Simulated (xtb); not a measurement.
trifluoroiodomethane (CF$_{3}$I), singlet, at a GFN2-xTB geometry; xtb with GFN-FF.

Here is a job for xtb.
```
$ xtb mol.xyz --gfnff --json

# file mol.xyz
5

F     -1.66535810     1.18875203    -0.23640787
C     -1.18219702    -0.02355094    -0.03090795
F     -1.66741670    -0.47662579     1.11129972
F     -1.60546198    -0.81050249    -1.00399960
I      0.97240214     0.01937154     0.02542297
```

### Question
Predict the main parts of the log of this xtb run.

### Answer

```
   ID    Z sym.   atoms
    1    9 F      1, 3, 4
    2    6 C      2
    3   53 I      5

           -------------------------------------------------
          |                Calculation Setup                |
           -------------------------------------------------

          ==================== Thresholds ====================
          CN  :   150.00000
          rep :   500.00000
          disp:  2500.00000
          HB1 :   250.00000
          HB2 :   450.00000

          Pauling EN used:
          Z : 6  EN :  2.55
          Z : 9  EN :  3.98
          Z :53  EN :  2.66
          electric field strengths (au): 0.000

           -------------------------------------------------
          |           Force Field Initialization            |
           -------------------------------------------------

          distances ...
          ----------------------------------------
          generating topology and atomic info file ...
          pair mat ...
          computing topology distances matrix with Floyd-Warshall algo ...
          making topology EEQ charges ...
          #fragments for EEQ constrain: 1
          ----------------------------------------
          generating topology and atomic info file ...
          pair mat ...
          computing topology distances matrix with Floyd-Warshall algo ...
          making topology EEQ charges ...
          #fragments for EEQ constrain: 1
          rings ...
          # BATM   0
          # H in HB   0

  atom   neighbors  erfCN metchar sp-hybrid imet pi  qest     coordinates
    1  F       1    1.11   0.00         0    0    0  -0.171   -3.147071    2.246416   -0.446746
    2  C       4    3.49   0.00         3    0    0   0.261   -2.234029   -0.044505   -0.058408
    3  F       1    1.11   0.00         0    0    0  -0.171   -3.150961   -0.900692    2.100052
    4  F       1    1.11   0.00         0    0    0  -0.171   -3.033883   -1.531628   -1.897284
    5  I       1    1.33   0.00         0    0    0   0.252    1.837574    0.036607    0.048042

          #atoms :   5
          #bonds :   4
          #angl  :   6
          #tors  :   0
          #nmol  :   1
          #optfrag :   1
           -------------------------------------------------
          |                   G F N - F F                   |
          |          A general generic force-field          |
          |                  Version 1.0.3                  |
           -------------------------------------------------
          Number of HB bonds (bound hydrogen)     0
          Number of HB bonds (unbound hydrogen)   0
          Number of XB bonds                      0

         :::::::::::::::::::::::::::::::::::::::::::::::::::::
         ::                     SUMMARY                     ::
         :::::::::::::::::::::::::::::::::::::::::::::::::::::
         :: total energy              -0.493753361756 Eh    ::
         :: gradient norm              0.036818207024 Eh/a0 ::
         ::.................................................::
         :: bond energy               -0.479342923259 Eh    ::
         :: angle energy               0.000149656209 Eh    ::
         :: torsion energy             0.000000000000 Eh    ::
         :: repulsion energy           0.033863553547 Eh    ::
         :: electrostat energy        -0.046637802311 Eh    ::
         :: dispersion energy         -0.001785845941 Eh    ::
         :: HB energy                  0.000000000000 Eh    ::
         :: XB energy                  0.000000000000 Eh    ::
         :: bonded atm energy          0.000000000000 Eh    ::
         :: external energy            0.000000000000 Eh    ::
         :: add. restraining           0.000000000000 Eh    ::
         :: total charge               0.000000000000 e     ::
         :::::::::::::::::::::::::::::::::::::::::::::::::::::

           -------------------------------------------------
          |                Property Printout                |
           -------------------------------------------------

molecular dipole:
                 x           y           z       tot (Debye)
 q only:        1.908       0.038       0.050       4.852

           -------------------------------------------------
          | TOTAL ENERGY               -0.493753361756 Eh   |
          | GRADIENT NORM               0.036818207024 Eh/α |
           -------------------------------------------------
########################################################################
[WARNING] Runtime exception occurred
-1- gfnff_setup: Could not read topology file.
########################################################################

normal termination of xtb
```
